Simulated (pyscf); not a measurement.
A first-order saddle from PySCF, ωB97X-D3(BJ)/def2-SVP:

```xyz
21

Ti    -0.2355     2.1315     0.6595
O     -0.6093     0.6892     1.4633
C     -0.2222    -1.2762     0.2381
C     -1.6239    -1.2812     0.0245
C      0.6965    -0.7080    -0.7810
C      0.3562    -1.9595     1.4262
O      1.5911     2.3151     0.5876
O     -1.0246     3.5671     1.4600
O     -0.8911     1.8933    -1.0627
H     -1.5620    -0.2774     0.6928
H     -1.9837    -0.9985    -0.9691
H     -2.2189    -2.0056     0.5912
H      1.5715    -0.2286    -0.3231
H      0.1764     0.0195    -1.4196
H      1.0319    -1.5654    -1.3948
H     -0.3781    -2.0473     2.2364
H      1.2522    -1.4394     1.7854
H      0.6437    -2.9755     1.0966
H      2.1722     2.0061     1.2892
H     -0.6629     4.4577     1.4856
H     -1.2635     2.6234    -1.5664
```

Surface: singlet, charge 0. Lowest wavenumbers (cm⁻¹): 1001i, 32, 60, 97, 131.

What reaction is this the transition state of?

H₃C–C(CH₃)(CH₃)–O–Ti(OH)(OH)–OH ⇌ HO–Ti(OH)(OH)–OH + H₂C=C(CH₃)–CH₃, an elimination read from left to right: C–O, C–H broken and H–O formed. At ωB97M-D3(BJ)/def2-TZVP it lies +2.49 eV from the left side and +1.63 eV from the right (each side as separated species at their lowest minima found). On the product side the descent ends in a complex (not fully relaxed), 0.29 eV under the separated species and 1.87 eV under the saddle at ωB97X-D3(BJ)/def2-TZVP. At ωB97X-D3(BJ) the barrier from the zero used here is 2.59 eV. One saddle was located; it need not be the lowest between these sides.
